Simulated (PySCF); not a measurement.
Gas-phase reaction: 2 C2H5F + C2H2 (acetylene) → CH2F2 + 5 CH2

Method: PySCF energies plus ideal-gas RRHO corrections (1 bar). † marks an energy on the PBE0/def2-TZVP geometry and frequencies; other levels use their own. MP2 and CCSD(T) freeze the core. Open shells (unrestricted): CH2 (multiplicity 3); the rest are closed-shell singlets. MP2 isn't extrapolated to the basis-set limit; its ΔH°(298 K) is 1754.2 kJ in def2-SVP and 1819.9 kJ in def2-TZVPP. CCSD(T) isn't extrapolated to the basis-set limit; its ΔH°(298 K) is 1719.3 kJ in def2-SVP and 1765.9 kJ in def2-TZVPP. The harmonic model lacks anharmonicity and excited electronic states, which grow with temperature; levels with a mode under 35 cm⁻¹ are left out. Internal rotation in C2H5F is treated as a harmonic vibration of one conformer, which makes the entropy rough.

```
level                ΔE electronic, kJ  ΔH°(298 K), kJ  ΔS°(298 K), J/K  ΔG°(800 K), kJ
-------------------  -----------------  --------------  ---------------  --------------
BLYP/def2-TZVP†                   1870            1781              495            1374
CCSD(T)/def2-SVP†                 1808            1719              495            1313
CCSD(T)/def2-TZVPP†               1855            1766              495            1360
MP2/def2-TZVPP†                   1909            1820              495            1414
PBE/def2-SVP                      1917            1831              497            1425
```
ΔH° is lowest at CCSD(T)/def2-SVP† and highest at PBE/def2-SVP. No reference value is set beside these.
